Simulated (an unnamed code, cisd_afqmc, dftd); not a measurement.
Reaction: C4H6 (SMILES C1=CCC1) → C4H6 (SMILES C#CCC)
Each species at its own B3LYP-D3(BJ)/def2-TZVP minimum (unnamed code).

Quantity: isomerisation energy (electronic), in kcal/mol. Open shells are spin-unrestricted; no spin-orbit coupling. Cores are frozen in correlated methods. Rows without X2C or -DK are non-relativistic. The Monte Carlo rows (phaseless AFQMC, CISD trial, step 0.005/hartree) carry one-sigma bars that omit the constraint's bias. Outlying blocks are dropped, and bars are widened where a walk drifts. Over all cases where full CI ran beside it in this data, AFQMC minus full CI had a median of +0.1 mEh and passed +0.4 mEh in a tenth of the cases. CBS(X,Y): correlation extrapolated as X^-3, Hartree-Fock from the larger set. A bracket is a step between two methods taken in the basis named. Functionals run without relativity, which enters their misses. Double hybrids freeze cores in their MP2 part. 'core' is core correlation in cc-pwCVTZ, 'X2C' scalar relativity in cc-pVTZ-DK, both at CCSD(T).

| level | program | isomerisation energy (kcal/mol) | difference against the last row |
|---|---|---|---|
| r2SCAN-D4/def2-TZVPD | unnamed code + dftd4 | 3.6 | 1.7 |
| B2PLYP/def2-TZVPD | unnamed code | -0.2 | -2.1 |
| MP2/cc-pVQZ | unnamed code | 1.0 | -0.9 |
| CCSD/CBS(cc-pVTZ,cc-pVQZ) | unnamed code | 1.8 | -0.1 |
| CCSDT(Q)/cc-pVDZ | unnamed code | 3.9 | 2.0 |
| AFQMC/CISD/cc-pVTZ | cisd_afqmc | 2.3 ± 0.5 | 0.4 |
| CCSD(T)/CBS(cc-pVTZ,cc-pVQZ) + [AFQMC/CISD - CCSD(T)]/cc-pVTZ + core + X2C | unnamed code + cisd_afqmc | 2.3 ± 0.5 | 0.4 |
| CCSD(T)/CBS(cc-pVTZ,cc-pVQZ) + [CCSDT(Q) - CCSD(T)]/cc-pVDZ + core + X2C | unnamed code | 1.9 | 0.0 |
